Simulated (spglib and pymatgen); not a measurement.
Sr₂SmCu₃(PbO₄)₂ in P4/mmm

Space group P4/mmm (No. 123); a = b = 3.8539 Å, c = 16.0843 Å, α = β = γ = 90.00°

| atom | site | symmetry | x | y | z |
|---|---|---|---|---|---|
| Sr | 2g | 4mm | 0.0000 | 0.0000 | 0.2226 |
| Sm | 1a | 4/mmm | 0.0000 | 0.0000 | 0.0000 |
| Cu | 1b | 4/mmm | 0.0000 | 0.0000 | 0.5000 |
| Cu | 2h | 4mm | 0.5000 | 0.5000 | 0.1070 |
| Pb | 2h | 4mm | 0.5000 | 0.5000 | 0.3881 |
| O | 4i | 2mm. | 0.0000 | 0.5000 | 0.0946 |
| O | 2g | 4mm | 0.0000 | 0.0000 | 0.3843 |
| O | 2h | 4mm | 0.5000 | 0.5000 | 0.2523 |

What layers does a cut along (110) meet, and what is the surface unit cell?

Surface mesh 5.450 Å × 16.084 Å, angle 90.0°, area 87.66 Å². The stacking repeats (up to a lateral shift) every 2.725 Å. Layers (atoms within 0.1 Å grouped), per mesh:

| layer | height (Å) | atoms | gap to next (Å) |
|---|---|---|---|
| 1 | 0.00 | O4 | 1.36 |
| 2 | 1.36 | Cu3 O4 Pb2 Sm Sr2 | 1.36 |

Coordinates from mp-20437 of the Materials Project (computed, not measured). By spglib and pymatgen, symprec 0.01 Å.
